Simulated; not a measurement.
Starting geometry of a relaxation: [Al(Me)(OSiH3)2]+ (intended: bonds 1 Al–C, 2 Al–O, 3 C–H, 6 H–Si, 2 O–Si), torsions set: O6-Al1-C2-H3 = -60 deg.

```xyz
15

Al     0.2320     0.3456     0.3265
C      1.0612     1.7147     1.5006
H      1.6071     2.4719     0.9401
H      1.7531     1.2413     2.1977
H      0.3059     2.2192     2.1044
O     -0.8935     0.8254    -0.8234
Si    -1.9698     1.2261    -1.9755
H     -3.2959     0.8939    -1.4495
H     -1.6512     0.4641    -3.1885
H     -1.8169     2.6673    -2.1932
O      0.6066    -1.2894     0.4431
Si     0.9457    -2.8769     0.5121
H     -0.2863    -3.5673     0.9000
H      1.9923    -3.0497     1.5216
H      1.4102    -3.2866    -0.8154
```
Charge +1, spin multiplicity 2.

The numbers are results of PBE0/def2-TZVP, unrestricted as run, not measurements.

After 38 energy evaluations the energy has fallen by 11.7 kcal/mol and the intended bonds are there. The end point (C1): minimum. The set torsions now read -41°.

Final geometry:
```xyz
15

Al    -0.0490    -0.0746    -0.0754
C      0.9391     1.4099     1.2553
H      1.1073     2.1897     0.5149
H      1.7852     0.8257     1.6070
H      0.0841     1.5259     1.9228
O     -1.0504     0.7721    -1.0408
Si    -2.0389     1.7407    -1.9840
H     -3.4301     1.4850    -1.5561
H     -1.7992     1.3573    -3.3911
H     -1.6402     3.1431    -1.7266
O      0.5435    -1.5283     0.3613
Si     1.2479    -2.9425     0.9175
H      0.1682    -3.7571     1.5128
H      2.2546    -2.5510     1.9310
H      1.8783    -3.5965    -0.2482
```

At the end point <S²> = 0.76. Bonds are judged by distance (1.2 times the sum of covalent radii, 1.32 for bridging hydrogen, 1.5 where pieces are held stiffly; atoms across a flat four-ring of two O, N, S or halogen bridges, and doubly bridged s-block atoms, are not joined).
